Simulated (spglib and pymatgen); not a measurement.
## CeSiPd: one structure

This cell was written in a non-standard basis with a shifted origin.

```cif
data_Ce8Pd8Si8
_chemical_formula_sum 'Ce8 Pd8 Si8'
_space_group_name_H-M_alt 'P 1'
_space_group_IT_number 1
_cell_length_a 13.12354
_cell_length_b 9.83882
_cell_length_c 14.36837
_cell_angle_alpha 79.940
_cell_angle_beta 24.026
_cell_angle_gamma 62.852
loop_
_space_group_symop_operation_xyz
  'x, y, z'
loop_
_atom_site_label
_atom_site_type_symbol
_atom_site_fract_x
_atom_site_fract_y
_atom_site_fract_z
_atom_site_occupancy
Ce1 Ce 0.53306 0.42867 0.72869 1
Ce2 Ce 0.95260 0.72830 0.79923 1
Ce3 Ce 0.26944 0.92867 0.99231 1
Ce4 Ce 0.13598 0.82203 0.38567 1
Ce5 Ce 0.71644 0.52240 0.31513 1
Ce6 Ce 0.43824 0.02240 0.59333 1
Ce7 Ce 0.23080 0.22830 0.52103 1
Ce8 Ce 0.39960 0.32203 0.12205 1
Pd1 Pd 0.79131 0.51675 0.04784 1
Pd2 Pd 0.56647 0.11547 0.65482 1
Pd3 Pd 0.10257 0.13523 0.45954 1
Pd4 Pd 0.67921 0.23395 0.26504 1
Pd5 Pd 0.87773 0.73395 0.06652 1
Pd6 Pd 0.88753 0.63523 0.67458 1
Pd7 Pd 0.98983 0.01675 0.84932 1
Pd8 Pd 0.78151 0.61547 0.43978 1
Si1 Si 0.10164 0.85636 0.93372 1
Si2 Si 0.27634 0.89434 0.47170 1
Si3 Si 0.01282 0.73604 0.30323 1
Si4 Si 0.56740 0.39434 0.18064 1
Si5 Si 0.28354 0.23604 0.03251 1
Si6 Si 0.39270 0.35636 0.64266 1
Si7 Si 0.65622 0.51466 0.81113 1
Si8 Si 0.38550 0.01466 0.08185 1
```

### Question
Reduce this cell to its standard setting and name the space group.

### Answer
Monoclinic, point group 2/m, Pearson symbol mP24; the primitive cell holds 24 atoms. Sites, in one of the equivalent choices of origin:

Space group P2₁/c (No. 14); a = 10.8155 Å, b = 5.8500 Å, c = 7.9107 Å, α = γ = 90.00°, β = 92.45°

```csv
atom,site,symmetry,x,y,z
Ce,4e,1,0.1399,0.3609,0.0369
Ce,4e,1,0.6300,0.3682,0.3266
Si,4e,1,0.4244,0.3646,0.0350
Si,4e,1,0.8563,0.1455,0.1253
Pd,4e,1,0.0525,0.9007,0.1612
Pd,4e,1,0.3296,0.3925,0.3197
```

Coordinates from mp-1213807 of the Materials Project (computed, not measured). Worked out with spglib and pymatgen to 0.01 Å.
